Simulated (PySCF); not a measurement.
Gas-phase reaction: 2 CH₃I + H₂ = 2 HI + C₂H₆

Method: PySCF energies plus ideal-gas RRHO corrections (1 bar). † marks an energy on the PBE0/def2-TZVP geometry and frequencies; other levels use their own. MP2 and CCSD(T) freeze the core. All species are closed-shell singlets. I: scalar-relativistic def2 core potential, no spin-orbit coupling. MP2 isn't extrapolated to the basis-set limit. CCSD(T) isn't extrapolated to the basis-set limit.

```tsv
level	ΔH°(298 K), kJ
CCSD(T)/def2-SVP†	…
CCSD(T)/def2-TZVPP†	-67
HF/def2-TZVP†	-85
MP2/def2-SVP†	-95
PBE/def2-SVP	…
PBE0/def2-SVP†	-92
LDA/def2-TZVP†	…
ωB97X-V/def2-TZVP†	…
```

Task: Some entries are withheld; supply them.

Result: 
- CCSD(T)/def2-SVP†, ΔH°(298 K), kJ: -103
- PBE/def2-SVP, ΔH°(298 K), kJ: -81
- LDA/def2-TZVP†, ΔH°(298 K), kJ: -76
- ωB97X-V/def2-TZVP†, ΔH°(298 K), kJ: -68
